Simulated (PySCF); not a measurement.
Gas-phase reaction: 6 SiHCl2 = 3 SiH2Cl2 + SiCl4 + 2 SiCl

Computed with PySCF and rigid-rotor harmonic-oscillator thermochemistry at 1 bar. † marks an energy on the PBE0/def2-TZVP geometry and frequencies. CCSD(T) freezes the core. Open shells (unrestricted): SiHCl2 (multiplicity 2), SiCl (multiplicity 2, electronic degeneracy 4); the rest are closed-shell singlets. Spin-orbit splitting is ignored; it lowers the true energy and changes the entropy of SiCl. SiHCl2: computed as isolated molecules; such fragments, hydroxides, amides, oligomers or adducts are transient or little studied in the gas. CCSD(T) isn't extrapolated to the basis-set limit; its ΔH°(298 K) is -429.7 kJ in def2-SVP and -421.8 kJ in def2-TZVPP. The harmonic model lacks anharmonicity and excited electronic states, which grow with temperature; levels with a mode under 35 cm⁻¹ are left out.

```tsv
level	ΔE electronic, kJ	ΔH°(298 K), kJ	ΔS°(298 K), J/K	ΔG°(2000 K), kJ
BLYP/def2-TZVP†	-359	-347	-110	-132
CCSD(T)/def2-SVP†	-442	-430	-110	-215
M06-2X/def2-TZVP†	-380	-368	-110	-153
PBE0/def2-QZVP†	-349	-337	-110	-122
PBE0/def2-SVP†	-365	-353	-110	-138
LDA/def2-TZVP†	-371	-359	-110	-144
```
ΔH° is lowest at CCSD(T)/def2-SVP† and highest at PBE0/def2-QZVP†. No reference value is set beside these.
